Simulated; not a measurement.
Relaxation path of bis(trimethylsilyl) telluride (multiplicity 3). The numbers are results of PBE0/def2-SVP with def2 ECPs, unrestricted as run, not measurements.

```xyz
27

C     -1.7808     1.2481     0.6698
Si    -1.9180    -0.4615    -0.1299
C     -3.3657    -0.3308    -1.4018
C     -2.4458    -1.6976     1.2540
Te     0.0916    -1.2678    -1.3728
Si     1.9648     0.0452    -0.2948
C      3.4319    -0.2187    -1.5665
C      2.4812    -0.6734     1.3392
C      1.6726     1.8591    -0.1200
H     -2.7640     1.6687     1.0219
H     -1.0973     1.2643     1.5154
H     -1.3851     1.9904    -0.0290
H     -3.4948    -1.3858    -1.8764
H     -3.1222     0.2962    -2.2255
H     -4.3099    -0.0674    -0.9681
H     -1.7124    -1.7122     2.0471
H     -3.3880    -1.3854     1.7318
H     -2.5503    -2.7006     0.8694
H      3.1390     0.1800    -2.4968
H      3.6883    -1.2935    -1.6675
H      4.3066     0.2617    -1.1750
H      2.7199    -1.7469     1.3336
H      3.3613    -0.1676     1.7835
H      1.6849    -0.5726     2.0748
H      1.0989     2.3211    -0.9838
H      2.6001     2.4292    -0.0654
H      1.0931     2.1179     0.7327
```
Charge 0, spin multiplicity 3.

Energy above the end point at the optimiser's evaluations (trial steps that it rejected included):

```
evaluation | kcal/mol
        1 | ############################## 46.72
        3 | ########### 16.75
        5 | ##### 7.22
        8 | # 2.18
       10 | # 1.61
       12 | # 1.38
       14 | # 1.27
       16 | # 1.14
       19 | # 0.93
       21 | # 0.82
       23 |  0.76
       25 |  0.74
       27 |  0.73
       30 |  0.69
       32 |  0.68
       34 |  0.67
       36 |  0.64
       39 |  0.57
       41 |  0.46
       43 |  0.35
       45 |  0.28
       47 |  0.21
       50 |  0.12
       52 |  0.08
       54 |  0.05
       56 |  0.03
       58 |  0.02
       61 |  0.00
       63 |  0.00
       65 |  0.00
```

Distances along the way (Å):

```
evaluation  H16–H24  Te5–Si6
----------  -------  -------
1              3.58     2.53
13             4.87     4.68
26             4.56     4.81
39             3.68     5.04
52             2.86     4.62
65             2.89     4.60
```

Outcome: it ends as a complex of C3H9SiTe + C3H9Si (closest contact H16···H24 2.9 Å); very flat minimum (lowest mode 12 cm⁻¹; its symmetry is not resolved) (C1). Spin–orbit coupling is left out, which matters for heavy atoms. Which piece holds the spin is not read from the run. Distances between the pieces and their soft modes are only loosely converged. At this level the state lies 68.0 kcal/mol above the end found at multiplicity 1. <S²> = 2.00.
